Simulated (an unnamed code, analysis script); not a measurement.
## Collinear and non-collinear states of CaMn2P2

It takes space group P-3m1 (No. 164, trigonal). Conventional cell: a = 3.795 Å, b = 3.795 Å, c = 6.782 Å, α = 90.00°, β = 90.00°, γ = 120.00°. Nearest to Ca lie 6 P at 2.91 Å. Nearest to Mn lie 4 P at 2.27 to 2.30 Å. Nearest to P lie 4 Mn at 2.27 to 2.30 Å and 3 Ca at 2.91 Å. Farther neighbours are not listed.

```
Ca Mn P
1.0
     3.79455    0.00000    0.00000
    -1.89728    3.28618    0.00000
     0.00000    0.00000   13.56349
Ca Mn P
2 4 4
Direct
  0.00000 0.00000 0.00000
  0.00000 0.00000 0.50000
  0.33333 0.66667 0.30833
  0.33333 0.66667 0.80832
  0.66667 0.33333 0.19168
  0.66667 0.33333 0.69168
  0.66667 0.33333 0.35900
  0.66667 0.33333 0.85900
  0.33333 0.66667 0.14100
  0.33333 0.66667 0.64100
```

| Property | Result |
| --- | --- |
| method | PBEsol, PAW set soft_1 (files made for PBE); spinors, patterns of moment directions started one by one (and 2 further levels or steps) |
| program | unnamed code and analysis script 1 |
| settings of one run | cutoff 420 eV, 12×12×3 k-mesh, Fermi-Dirac occupations, smearing width 0.05 eV, patterns started 6 |
| notes | Without spin–orbit coupling only the angles between moments count. Only the listed patterns were tried. In doubt: the program’s search for lower states was switched off, so a lower magnetic state than those reached may exist. |
| lowest state found | antiferromagnetic |
| mean cosine between nearest magnetic neighbours there | 1.0 |
| net moment of the lowest state | 0.002 μB a cell |
| mean moment in the lowest state | 1.85 μB |

The lowest state found is antiferromagnetic, reached from the start «random 1», 16.0 meV a magnetic atom under the next one (ferromagnetic). 4 of the 6 converged starts end within 0.1 meV of the lowest.

Wall times in the study that this comes from, which may hold more runs than are used here (unnamed code, CaMn2P2, 10 atoms, cutoff 420 eV), on shared hosts:

| run | level | k-mesh | hardware | runs | wall time |
| --- | --- | --- | --- | --- | --- |
| SCF | PBEsol, spin-polarised | 8×8×2 | 2 threads of Arm Neoverse V2 | 1 | 19 s |
| SCF, from a saved state | PBEsol, spin-polarised | 12×12×3 | 4 threads of Arm Neoverse V2 | 1 | 14 s |
| SCF | PBEsol, noncollinear | 12×12×3 | 2 threads of Arm Neoverse V2 | 6 | 2.7 to 23 min each |

Each time is that of one step. Some steps read the files of earlier runs, which need not all be listed here.

[Logs and program files are shortened in this print: banners, set-up blocks, solver, clock and traceback lines can be left out without a mark of their own.]

[Logs are printed without paths, hosts, clocks, repeated set-up lines and the standing remarks that a program may print on its own settings, such as how far it seeks lower states.]

[Hosts, paths, dates, database ids (printed as entryN), source tags and the programs' standing remarks are cut or masked in the printed files.]
